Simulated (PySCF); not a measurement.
Gas-phase reaction: 4 (CH₃)₃Si + C₃H₄ (cyclic) = 2 Si₂H₅ + 5 C₃H₆ (cyclic)

Method: PySCF energies plus ideal-gas RRHO corrections (1 bar). † marks an energy on the PBE0/def2-TZVP geometry and frequencies. MP2 freezes the core. Open shells (unrestricted): (CH₃)₃Si (multiplicity 2), Si₂H₅ (multiplicity 2); the rest are closed-shell singlets. B3LYP is the form with VWN-RPA correlation. (CH₃)₃Si, Si₂H₅: computed as isolated molecules; such fragments, hydroxides, amides, oligomers or adducts are transient or little studied in the gas. MP2 isn't extrapolated to the basis-set limit.

```json
[
 {"level": "B3LYP/def2-TZVP†", "ΔH°(298 K), kJ": "(withheld)"},
 {"level": "HF/def2-TZVP†", "ΔH°(298 K), kJ": "(withheld)"},
 {"level": "MP2/def2-SVP†", "ΔH°(298 K), kJ": "(withheld)"},
 {"level": "PBE/def2-TZVP†", "ΔH°(298 K), kJ": "304"},
 {"level": "PBE0/def2-QZVP†", "ΔH°(298 K), kJ": "311"},
 {"level": "PBE0/def2-SVP†", "ΔH°(298 K), kJ": "(withheld)"},
 {"level": "LDA/def2-TZVP†", "ΔH°(298 K), kJ": "300"},
 {"level": "ωB97X-V/def2-TZVP†", "ΔH°(298 K), kJ": "282"}
]
```

Question: What belongs in the gaps?

Answer: 
- B3LYP/def2-TZVP†, ΔH°(298 K), kJ: 306
- HF/def2-TZVP†, ΔH°(298 K), kJ: 325
- MP2/def2-SVP†, ΔH°(298 K), kJ: 248
- PBE0/def2-SVP†, ΔH°(298 K), kJ: 248
